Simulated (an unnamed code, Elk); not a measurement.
## Bonding as seen by X-rays: CsGeF3

Structure refinements treat a crystal as free atoms side by side. For a made-up structure of CsGeF3 (cell and positions from a PBEsol relaxation) the runs below show what the calculated density changes in F(hkl).

Calculated with Elk 11.2.3 (patched build); DFT, PBE, all-electron APW+lo, Dirac cores, scalar-relativistic bands, static density, no spin.

The structure was built from a prototype and need not be the compound's stable phase.

## 1. The starting structure

Symmetry: Cm, No. 8, monoclinic system. The conventional cell has a = 6.434 Å, b = 6.854 Å, c = 4.699 Å, α = 90.00°, β = 94.86°, γ = 90.00°. Nearest to Cs lie 12 F at 3.19 to 3.46 Å. Ge has 3 F at 1.88 Å nearest. Nearest to F lie 2 Ge at 1.88 to 2.82 Å and 4 Cs at 3.19 to 3.46 Å. Nearest to F lie 2 Ge at 1.88 to 2.82 Å and 4 Cs at 3.19 to 3.46 Å. Farther neighbours and most contacts between anions are not listed.

## 2. Ground state and structure factors

An all-electron density is needed, since X-rays see the cores too. Task 0 finds the density and task 195 Fourier-transforms it; tshift is off so that phases refer to the origin typed.

File elk.in:

```
tasks
  0
  195

xctype
  20

spinpol
  .false.

rgkmax
  7.0

gmaxvr
  14.0

lmaxo
  7

lmaxapw
  8

swidth
  0.002

tshift
  .false.

hmaxvr
  5.5

maxscl
  120

epspot
  1e-06

sppath
  './'

avec
  6.06318824714 -6.47578685820 0.43770175162
  6.06318824714 6.47578685820 0.43770175162
  0.11347931666 0.00000000000 8.87994964831

atoms
  3
  'Cs.in'
  1
  0.8869773057 0.8869773057 0.6246081540   0.000000 0.000000 0.000000
  'Ge.in'
  1
  0.3947243052 0.3947243052 0.1161795471   0.000000 0.000000 0.000000
  'F.in'
  3
  0.3817016980 0.9929575011 0.1275533065   0.000000 0.000000 0.000000
  0.9929575011 0.3817016980 0.1275533065   0.000000 0.000000 0.000000
  0.3827391899 0.3827391899 0.5180056858   0.000000 0.000000 0.000000

ngridk
  5 5 5
```

Started as:

```
$ OMP_NUM_THREADS=4 elk
```

Numbers of over 12 decimals in the logs are rounded to 6 here.

Log:

```text
┌─────────────────────────┐
│ Elk code version 11.2.3 │
└─────────────────────────┘

All units are atomic (Hartree, Bohr, etc.)

┌─────────────────────────────────────────────────┐
│ Ground-state run starting from atomic densities │
└─────────────────────────────────────────────────┘

Lattice vectors :
   6.063188247      -6.475786858      0.4377017516
   6.063188247       6.475786858      0.4377017516
  0.1134793167       0.000000000       8.879949648

Reciprocal lattice vectors :
  0.5186204740     -0.4851291005     -0.6627593548E-02
  0.5186204740      0.4851291005     -0.6627593548E-02
 -0.5112666150E-01  0.1628872094E-17  0.7082232867

Unit cell volume      :    696.6798664
Brillouin zone volume :   0.3560461920

Muffin-tin inner radius fraction :   0.1000000000E-01

Nuclei treated as point charges

Species : 1 (Cs)
 parameters loaded from : Cs.in
 name : caesium
 nuclear charge    :   -55.00000000
 electronic charge :    55.00000000
 atomic mass :    242271.8146
 muffin-tin radius :    2.800000000
 number of radial points in muffin-tin :   1393
 inner part over the whole radius :   0.9975634425E-02
 number on inner part of muffin-tin    :    996
 approximate nuclear radius :   0.9115647269E-04
 number of mesh points to nuclear radius :    503
 atomic positions (lattice), magnetic fields (Cartesian) :
  1 :   0.88697731  0.88697731  0.62460815    0.00000000  0.00000000  0.00000000

Species : 2 (Ge)
 parameters loaded from : Ge.in
 name : germanium
 nuclear charge    :   -32.00000000
 electronic charge :    32.00000000
 atomic mass :    132414.6196
 muffin-tin radius :    1.913685721
 number of radial points in muffin-tin :    993
 inner part over the whole radius :   0.9945422545E-02
 number on inner part of muffin-tin    :    698
 approximate nuclear radius :   0.7637961215E-04
 number of mesh points to nuclear radius :    345
 atomic positions (lattice), magnetic fields (Cartesian) :
  1 :   0.39472431  0.39472431  0.11617955    0.00000000  0.00000000  0.00000000

Species : 3 (F)
 parameters loaded from : F.in
 name : fluorine
 nuclear charge    :   -9.000000000
 electronic charge :    9.000000000
 atomic mass :    34631.97045
 muffin-tin radius :    1.594738101
 number of radial points in muffin-tin :    593
 inner part over the whole radius :   0.9905038188E-02
 number on inner part of muffin-tin    :    407
 approximate nuclear radius :   0.5278478738E-04
 number of mesh points to nuclear radius :    177
 atomic positions (lattice), magnetic fields (Cartesian) :
  1 :   0.38170170  0.99295750  0.12755331    0.00000000  0.00000000  0.00000000
  2 :   0.99295750  0.38170170  0.12755331    0.00000000  0.00000000  0.00000000
  3 :   0.38273919  0.38273919  0.51800569    0.00000000  0.00000000  0.00000000

Total number of atoms per unit cell :    5
Total muffin-tin volume :    172.2742624
 ratio of muffin-tin to unit cell volume :   0.2472789450

Spin treatment :
 spin-unpolarised

Number of Bravais lattice symmetries :    4
Number of crystal symmetries         :    2
Crystal has no inversion symmetry
Complex Hermitian eigensolver will be used

k-point grid :      5     5     5
k-point offset :    0.000000000       0.000000000       0.000000000
k-point set is reduced with full crystal symmetry group
Total number of k-points :       75

Muffin-tin radius times maximum |G+k| :    7.000000000
 using average radius
Maximum |G+k| for APW functions       :    3.685025102
Maximum (1/2)|G+k|²                   :    6.789705000
Maximum |G| for potential and density :    14.00000000
Constant for pseudocharge density :   10
 order of it for each species :   17  17  17
 order of it for pair densities of each species (exact exchange by exxq0 0: 18) :   17  10   5
Radial integration step length :    1

G-vector grid sizes :     40    40    40
Number of G-vectors :    32247

Maximum angular momentum used for
 APW functions            :    8
 outer part of muffin-tin :    7
 inner part of muffin-tin :    2

[...]
exchange                    :     -298.79989495922
 correlation                 :     -5.462775
 electron entropic           :    -0.42810136573005E-11
 total energy                :     -10190.618655549

Density of states at Fermi energy :   0.4865818864E-07
 (states/Hartree/unit cell)

Estimated indirect band gap :   0.1681685364
 from k-point 58 to k-point 41
Estimated direct band gap   :   0.1681752924
 at k-point 41

Charges :
 core                        :    60.00000000
 valence                     :    54.00000000
 interstitial                :    6.687102193
 muffin-tins (core leakage)
  species : 1 (Cs)
   atom 1                    :    52.88695674     (  0.1212837414E-04)
  species : 2 (Ge)
[...]
species : 3 (F)
[...]
total in muffin-tins        :    107.3128978
 total calculated charge     :    113.9942232
 total charge                :    114.0000000
 error                       :   0.5776770935E-02

RMS change in Kohn-Sham potential (target) :   0.8086731376     (  0.1000000000E-05)
Absolute change in total energy (target)   :   0.4774147967     (  0.1000000000E-03)

[... loops 3 to 15 left out ...]

┌──────────────────┐
│ Loop number : 16 │
└──────────────────┘

Energies :
 Fermi                       :     0.129200
 sum of occupied eigenvalues :     -6141.4951818818
 electron kinetic            :      10738.683269515
 core electron kinetic       :      10266.690018796
 Coulomb                     :     -20624.158736874
 Coulomb potential           :     -16484.524299263
 nuclear-nuclear             :     -952.27147887683
 electron-nuclear            :     -22872.929922162
 Hartree                     :      3201.0426641648
 Madelung                    :     -12381.896587242
 xc potential                :     -395.65415213400
 exchange                    :     -298.28044388413
 correlation                 :     -5.462956
 electron entropic           :    -0.42725021787652E-11
 total energy                :     -10189.218867674

Density of states at Fermi energy :   0.4865269169E-07
 (states/Hartree/unit cell)

Estimated indirect band gap :   0.1529603533
 from k-point 41 to k-point 40
Estimated direct band gap   :   0.1529648176
 at k-point 40

Charges :
 core                        :    60.00000000
 valence                     :    54.00000000
 interstitial                :    7.102838090
 muffin-tins (core leakage)
  species : 1 (Cs)
[...]
species : 2 (Ge)
[...]
species : 3 (F)
[...]
total in muffin-tins        :    106.8971619
 total calculated charge     :    113.9943373
 total charge                :    114.0000000
 error                       :   0.5662700261E-02

RMS change in Kohn-Sham potential (target) :   0.4728355228E-07 (  0.1000000000E-05)
Absolute change in total energy (target)   :   0.3484340959E-04 (  0.1000000000E-03)

Convergence targets achieved

┌──────────────────┐
│ Loop number : 17 │
└──────────────────┘

Energies :
 Fermi                       :     0.129200
 sum of occupied eigenvalues :     -6141.4951822066
 electron kinetic            :      10738.683268433
 core electron kinetic       :      10266.690017686
 Coulomb                     :     -20624.158735989
 Coulomb potential           :     -16484.524297769
 nuclear-nuclear             :     -952.27147887683
 electron-nuclear            :     -22872.929921868
 Hartree                     :      3201.0426647558
 Madelung                    :     -12381.896587104
 xc potential                :     -395.65415287013
 exchange                    :     -298.28044389320
 correlation                 :     -5.462956
 electron entropic           :    -0.42725023266428E-11
 total energy                :     -10189.218867882

Density of states at Fermi energy :   0.4865269237E-07
 (states/Hartree/unit cell)

Estimated indirect band gap :   0.1529603573
 from k-point 41 to k-point 40
Estimated direct band gap   :   0.1529648217
 at k-point 40

Charges :
 core                        :    60.00000000
 valence                     :    54.00000000
 interstitial                :    7.102838046
 muffin-tins (core leakage)
  species : 1 (Cs)
[...]
species : 2 (Ge)
[...]
species : 3 (F)
   atom 1                    :    8.210649994     ( -0.2692529568E-06)
   atom 2                    :    8.210649994     ( -0.2692529568E-06)
   atom 3                    :    8.210773077     ( -0.2692527374E-06)
 total in muffin-tins        :    106.8971620
 total calculated charge     :    113.9943373
 total charge                :    114.0000000
 error                       :   0.5662700241E-02

┌──────────────────────────────┐
│ Self-consistent loop stopped │
└──────────────────────────────┘

Warning : core states of species 2 leak from the muffin-tin :   0.5157177664E-02

Wrote STATE.OUT
```

It took 2.8 min on 4 threads of Arm Neoverse V1, shared host; peak memory 0.26 GiB.

SFACRHO.OUT:

```text

h k l indices transformed by vhmat matrix:
   1.000000000       0.000000000       0.000000000    
   0.000000000       1.000000000       0.000000000    
   0.000000000       0.000000000       1.000000000    

      h      k      l  multipl.   |H|            Re(F)            Im(F)           |F|

      0      0      0      1   0.0000000       114.00000      0.13892428E-15   114.00000    
      0      0      1      1  0.71006631      -10.438722      -4.9136395       11.537364    
      0      0     -1      1  0.71006631      -10.438722       4.9136395       11.537364    
      0     -1      0      2  0.71018404       10.972322       3.9336780       11.656143    
      1      0      0      2  0.71018404       10.972322      -3.9336780       11.656143    
      1     -1      0      2  0.97025820       71.106862      0.10366406E-13   71.106862    
     -1      0     -1      2  0.97269585      -70.806346       5.0029492       70.982872    
      0      1      1      2  0.97269585      -70.806346      -5.0029492       70.982872    
      0     -1      1      2   1.0348787       1.2724942      -69.638303       69.649928    
      1      0     -1      2   1.0348787       1.2724942       69.638303       69.649928    
      1      1      0      1   1.0373256       3.8082222      -69.402463       69.506866    
     -1     -1      0      1   1.0373256       3.8082222       69.402463       69.506866    
      1     -1      1      2   1.2023290      -27.278007      -23.204785       35.812731    
      1     -1     -1      2   1.2023290      -27.278007       23.204785       35.812731    
      1      1      1      1   1.2064004      -30.410687       19.147366       35.936493    
     -1     -1     -1      1   1.2064004      -30.410687      -19.147366       35.936493    
     -1     -1      1      1   1.3057853       14.800721      -33.691791       36.799431    
      1      1     -1      1   1.3057853       14.800721       33.691791       36.799431
```

Elk indexes on the primitive cell of elk.in and gives |H| = 4π sin θ/λ in inverse bohr. Below, one row stands for each form hkl of the conventional cell (m members, Friedel mates merged), F is for one primitive cell and the density is static (no thermal factor). Free-atom factors are Waasmaier and Kirfel's, and R is Σm||F|−|F'||/Σm|F|. Elk warned that it couldn't find a linearisation energy, which lowers the accuracy of some states in this run and its variants.

| hkl | m | sin θ/λ (Å⁻¹) | abs F, DFT | neutral atoms | diff. | abs of complex diff. |
| --- | --- | --- | --- | --- | --- | --- |
| 001 | 2 | 0.107 | 11.537 | 11.606 | -0.069 | 0.087 |
| 110 | 4 | 0.107 | 11.656 | 11.722 | -0.065 | 0.087 |
| 020 | 2 | 0.146 | 71.107 | 71.185 | -0.078 | 0.078 |
| 1 1 -1 | 4 | 0.146 | 70.983 | 71.063 | -0.080 | 0.080 |
| 111 | 4 | 0.156 | 69.650 | 69.875 | -0.225 | 0.245 |
| 200 | 2 | 0.156 | 69.507 | 69.736 | -0.229 | 0.246 |
| 021 | 4 | 0.181 | 35.813 | 35.356 | +0.457 | 0.457 |
| 2 0 -1 | 2 | 0.181 | 35.937 | 35.478 | +0.459 | 0.460 |
| 201 | 2 | 0.196 | 36.799 | 36.192 | +0.608 | 0.609 |
| 002 | 2 | 0.214 | 83.107 | 82.776 | +0.331 | 0.459 |
| 220 | 4 | 0.214 | 83.105 | 82.775 | +0.329 | 0.455 |
| 130 | 4 | 0.232 | 18.509 | 18.356 | +0.153 | 0.315 |
| 1 1 -2 | 4 | 0.233 | 18.734 | 18.579 | +0.155 | 0.313 |
| 2 2 -1 | 4 | 0.233 | 18.269 | 18.122 | +0.147 | 0.311 |
| 112 | 4 | 0.245 | 15.848 | 15.697 | +0.151 | 0.207 |
| 221 | 4 | 0.245 | 15.837 | 15.685 | +0.152 | 0.209 |
| 310 | 4 | 0.245 | 15.782 | 15.629 | +0.152 | 0.209 |
| 1 3 -1 | 4 | 0.253 | 57.996 | 57.980 | +0.016 | 0.243 |
| 2 0 -2 | 2 | 0.254 | 57.635 | 57.624 | +0.010 | 0.239 |
| 131 | 4 | 0.259 | 56.696 | 56.753 | -0.057 | 0.205 |
| 022 | 4 | 0.259 | 56.711 | 56.767 | -0.056 | 0.202 |
| 3 1 -1 | 4 | 0.259 | 56.709 | 56.764 | -0.056 | 0.202 |

## 3. Results

```json
{
 "R against neutral atoms, sin θ/λ < 0.3 Å⁻¹": "0.35 %",
 "R against neutral atoms, 0.3 to 0.54 Å⁻¹": "0.13 %"
}
```

Independent neutral atoms miss the calculated amplitudes by R = 0.35 % below 0.3 Å⁻¹ and 0.13 % from there to 0.54 Å⁻¹; by shells, 0.18 % below 0.15 Å⁻¹ (4 forms), 0.38 % 0.15 to 0.3 (22 forms), 0.15 % 0.3 to 0.45 (62 forms), 0.11 % above 0.45 (61 forms). Bonding, aspherical density and the tables' own atoms all enter these figures, and the runs don't part them. The largest change of an amplitude is +0.61 electrons, at 201. R counts amplitudes alone; phases shift too. The basis has no finished test. The k-mesh has no finished test. Part of the difference isn't bonding: the tables are fits to free atoms and ions calculated by other methods than this functional. Thermal motion, anomalous dispersion and extinction are left out.

[Logs are printed without paths, hosts, clocks, repeated set-up lines and the standing remarks that a program may print on its own settings, such as how far it seeks lower states.]

[Hosts, paths, dates, database ids (printed as entryN), source tags and the programs' standing remarks are cut or masked in the printed files.]
